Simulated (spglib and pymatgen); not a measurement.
```yaml
crystal:
  lattice:
    - [7.65597, 0.00000, 0.00000]
    - [0.00000, 4.64989, 0.00000]
    - [0.00000, 0.00000, 8.80720]
  atoms:
    - { symbol: Eu, position: [0.53373, 0.25000, 0.82272] }
    - { symbol: Eu, position: [0.46627, 0.75000, 0.17728] }
    - { symbol: Eu, position: [0.96627, 0.75000, 0.32272] }
    - { symbol: Eu, position: [0.03373, 0.25000, 0.67728] }
    - { symbol: Mg, position: [0.63659, 0.25000, 0.44022] }
    - { symbol: Mg, position: [0.36341, 0.75000, 0.55978] }
    - { symbol: Mg, position: [0.86341, 0.75000, 0.94022] }
    - { symbol: Mg, position: [0.13659, 0.25000, 0.05978] }
    - { symbol: Ag, position: [0.77121, 0.25000, 0.12430] }
    - { symbol: Ag, position: [0.22879, 0.75000, 0.87570] }
    - { symbol: Ag, position: [0.72879, 0.75000, 0.62430] }
    - { symbol: Ag, position: [0.27121, 0.25000, 0.37570] }
```

Task: Give the reciprocal lattice vectors (with 2π) and the volume of the Brillouin zone.

Result: rows in 1/Å:
```
0.8207  0.0000  0.0000
0.0000  1.3513  0.0000
0.0000  0.0000  0.7134
```

Zone volume 0.7912 Å⁻³.

Task: How many irreducible k-points remain of a Γ-centred 4×6×4 mesh, with time reversal?

Result: 36 of 96.

The structure is the DFT-relaxed one (GGA, GGA+U or r2SCAN) of Materials Project entry mp-1212683. By spglib and pymatgen, symprec 0.01 Å.
